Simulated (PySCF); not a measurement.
Gas-phase reaction: H₂SiO + H₂ → H₃SiOH

Computed with PySCF and rigid-rotor harmonic-oscillator thermochemistry at 1 bar. † marks an energy on the PBE0/def2-TZVP geometry and frequencies; other levels use their own. CCSD(T) freezes the core. 6-31G* has spherical d functions here. All species are closed-shell singlets. B3LYP is the form with VWN-RPA correlation. H₂SiO, H₃SiOH: computed as isolated molecules; such fragments, hydroxides, amides, oligomers or adducts are transient or little studied in the gas. CCSD(T) isn't extrapolated to the basis-set limit. Warning, large T1 diagnostic: H₂SiO (CCSD(T)/def2-TZVPP†).

| level | ΔH°(298 K), kJ |
|---|---|
| B3LYP/def2-TZVP† | -173 |
| CCSD(T)/def2-TZVPP† | ? |
| HF/6-31G* | -214 |
| PBE/def2-TZVP† | ? |
| PBE0/def2-TZVP | -195 |
| r2SCAN/def2-TZVP† | -182 |
| ωB97M-V/def2-TZVP† | ? |

Q: Complete the blanks.

A: 
- CCSD(T)/def2-TZVPP†, ΔH°(298 K), kJ: -186
- PBE/def2-TZVP†, ΔH°(298 K), kJ: -167
- ωB97M-V/def2-TZVP†, ΔH°(298 K), kJ: -187
